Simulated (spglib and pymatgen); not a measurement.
An unreduced description of a crystal follows.

```
HoGa5Co
1.0
    0.00000     0.00000     6.73832
    4.16580    -4.16580     0.00000
    0.00000     4.16580     0.00000
Co Ga Ho
1 5 1
Direct
  0.84071   0.63729   0.99271
  0.02959   0.13729   0.49271
  0.34071   0.13729   0.99271
  0.65183   0.63729   0.49271
  0.65183   0.13729   0.49271
  0.02959   0.63729   0.49271
  0.34071   0.63729   0.99271
```

Question: What is the symmetry of this crystal? Give space group, standard cell and sites.

Answer: Tetragonal, point group 4/mmm, Pearson symbol tP7; the primitive cell holds 7 atoms. Sites, in one of the equivalent choices of origin:

Space group P4/mmm (No. 123); a = b = 4.166 Å, c = 6.738 Å, α = β = γ = 90.00°

| atom | site | symmetry | x | y | z |
|---|---|---|---|---|---|
| Ho | 1a | 4/mmm | 0.0000 | 0.0000 | 0.0000 |
| Ga | 1c | 4/mmm | 0.5000 | 0.5000 | 0.0000 |
| Ga | 4i | 2mm. | 0.0000 | 0.5000 | 0.3111 |
| Co | 1b | 4/mmm | 0.0000 | 0.0000 | 0.5000 |

The structure is the DFT-relaxed one (GGA, GGA+U or r2SCAN) of Materials Project entry mp-4856. By spglib and pymatgen, symprec 0.01 Å.
